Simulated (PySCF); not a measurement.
Level of theory: PBE-D3(BJ)/def2-TZVP // B3LYP-D3(BJ)/def2-SVP in PySCF 2.14.0. All species are isolated molecules in the gas phase. One relaxed conformer stands for a flexible species; it need not be the lowest. Excitations are Tamm–Dancoff values on a coarser integration grid. The basis has no diffuse functions, so Rydberg states are missing or too high.

Reference species (SMILES): `C=C/C=C(/c1ccccc1)[SiH3]` (C–C–C–C torsion -178°, Si–C–C–C torsion -142°) (neutral, multiplicity 1).

The brightest of the four lowest singlets (TDA) is 4.11 eV. The T1 excitation (TDA) is 2.58 eV, the LUMO is -2.46 eV and the HOMO–LUMO gap comes out as 3.06 eV.

Changed species: `C=C/C(=C\[SiH3])c1ccccc1` (C–C–C–C torsion -167°, C–C–C–C torsion -127°).

Problem. Give the shifts of the brightest of the four lowest singlets (TDA), T1 excitation (TDA), LUMO and HOMO–LUMO gap.

Solution. the brightest of the four lowest singlets (TDA) rises by 0.41 eV, to 4.52 eV; the T1 excitation (TDA) goes up by 0.25 eV, to 2.83 eV; the LUMO rises by 0.07 eV, to -2.39 eV; the HOMO–LUMO gap rises by 0.32 eV, to 3.38 eV.
